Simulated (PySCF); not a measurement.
AlF, triplet, geometry from GFN2-xTB (such geometries of metal compounds can be far from the true shape) (the spin is typed, not shown lowest); TPSS/pcseg-1 in PySCF.

PySCF was given this input:
```python
from pyscf import gto, scf, dft

mol = gto.Mole()
mol.atom = '''
    Al   -0.00000000   -0.00000000   -0.68863415
    F     0.00000000    0.00000000    0.99469377
'''
mol.basis = 'pcseg-1'
mol.spin = 2
mol.verbose = 5
mol.build()

mf = dft.UKS(mol)
mf.xc = 'tpss'
mf.kernel()
```

Problem. What does PySCF print? Leave out banner, timings and long lists.

Solution. 
```
PySCF version 2.14.0

[INPUT] verbose = 5
[INPUT] max_memory = 4000
[INPUT] num. atoms = 2
[INPUT] num. electrons = 22
[INPUT] charge = 0
[INPUT] spin (= nelec alpha-beta = 2S) = 2
[INPUT] symmetry False subgroup None
[INPUT] Mole.unit = angstrom
[INPUT] Symbol           X                Y                Z      unit          X                Y                Z       unit  Magmom
[...]
[INPUT] ---------------- BASIS SET ----------------
[INPUT] l, kappa, [nprim/nctr], expnt,             c_1 c_2 ...
[INPUT] Al
[...]
                                4724.79           0.00596117    0    0    0
                                1075.41           0.030456    0    0    0
                                304.198           0.11642    0    0    0
                                98.5259           0.320188    0    0    0
                                35.0079            0.5    0    0    0
                                12.9514           0.287575    0    0    0
                                29.7115              0 -0.0804805    0    0
                                3.02938              0 0.521165    0    0
                                1.07954              0  0.5    0    0
                                0.15589              0    0    1    0
                                0.0558575            0    0    0    1
[...]
                                58.2857           0.0379957    0    0
                                18.2788           0.154524    0    0
                                6.57003           0.37203    0    0
                                2.43373            0.5    0    0
                                0.876458          0.291025    0    0
                                0.394856             0 0.166656    0
                                0.143539             0  0.5    0
                                0.0462621            0    0    1
[...]
[INPUT] F
[...]
                                441.125           0.0433238    0    0
                                100.232           0.193739    0    0
                                27.8655            0.5    0    0
                                8.4447            0.48642    0    0
                                13.6123              0 -0.0719785    0
                                1.26122              0  0.5    0
                                0.3708               0    0    1
[...]
                                4.78552           0.24783    0
                                1.28378            0.5    0
[...]
  5.25862387e-01  5.28310708e-01  7.64827030e-01  1.07126467e+00
  1.07445316e+00  1.12147677e+00  1.88423062e+00  2.42253934e+00
  2.42260487e+00  2.50220776e+00  2.50443134e+00  2.84489957e+00]
  beta  mo_energy =
[-5.56697137e+01 -2.43711562e+01 -4.03667606e+00 -2.61358924e+00
 -2.60823973e+00 -2.60187252e+00 -1.06856241e+00 -3.99988509e-01
 -3.51807407e-01 -3.42749612e-01 -2.32298963e-01 -7.35605777e-02
 -6.63288742e-02  5.84923225e-03  1.16910153e-01  1.42287480e-01
  1.47278667e-01  2.17984426e-01  5.49023788e-01  5.54705764e-01
  5.55742363e-01  5.60366786e-01  7.91169194e-01  1.07603639e+00
  1.08363242e+00  1.13310821e+00  1.89360329e+00  2.42753752e+00
  2.42755201e+00  2.51068014e+00  2.51748069e+00  2.85685306e+00]
multiplicity <S^2> = 2.0008753  2S+1 = 3.0005835
nelec by numeric integration = [12.00000159 10.00000154]
E1 = -549.4886093211522  E2 = 170.50482711848602  Ecoul = 199.6314990594287  Exc = -29.126671940942675
cycle= 9 E= -342.203228074128  delta_E= -1.93e-10  |g|= 3.75e-06  |ddm|= 2.68e-05

  alpha mo_energy =
[-5.56751713e+01 -2.43763804e+01 -4.04423624e+00 -2.61975211e+00
 -2.61564038e+00 -2.61372795e+00 -1.07847585e+00 -4.17713778e-01
 -3.55052516e-01 -3.54478673e-01 -2.85401772e-01 -1.20105942e-01
 -1.05488943e-01 -1.83492151e-02  8.74241025e-02  1.07780821e-01
  1.11032036e-01  1.88837466e-01  4.97755653e-01  5.01960844e-01
  5.25861488e-01  5.28309771e-01  7.64825774e-01  1.07126239e+00
  1.07445091e+00  1.12147413e+00  1.88422825e+00  2.42253661e+00
  2.42260214e+00  2.50220505e+00  2.50442859e+00  2.84489696e+00]
  beta  mo_energy =
[-5.56697189e+01 -2.43711607e+01 -4.03667929e+00 -2.61359255e+00
 -2.60824310e+00 -2.60187590e+00 -1.06856465e+00 -3.99990916e-01
 -3.51809621e-01 -3.42751817e-01 -2.32299562e-01 -7.35611571e-02
 -6.63295851e-02  5.84841831e-03  1.16909372e-01  1.42286728e-01
  1.47277874e-01  2.17983339e-01  5.49022505e-01  5.54704987e-01
  5.55741486e-01  5.60365594e-01  7.91167958e-01  1.07603457e+00
  1.08363060e+00  1.13310609e+00  1.89360152e+00  2.42753548e+00
  2.42754998e+00  2.51067804e+00  2.51747861e+00  2.85685113e+00]
multiplicity <S^2> = 2.0008753  2S+1 = 3.0005835
nelec by numeric integration = [12.00000159 10.00000154]
E1 = -549.4886585738632  E2 = 170.5048763712038  Ecoul = 199.6315551205531  Exc = -29.12667874934928
Extra cycle  E= -342.203228074121  delta_E= 6.88e-12  |g|= 6.41e-06  |ddm|= 6.89e-06
converged SCF energy = -342.203228074121  <S^2> = 2.0008753  2S+1 = 3.0005835
```
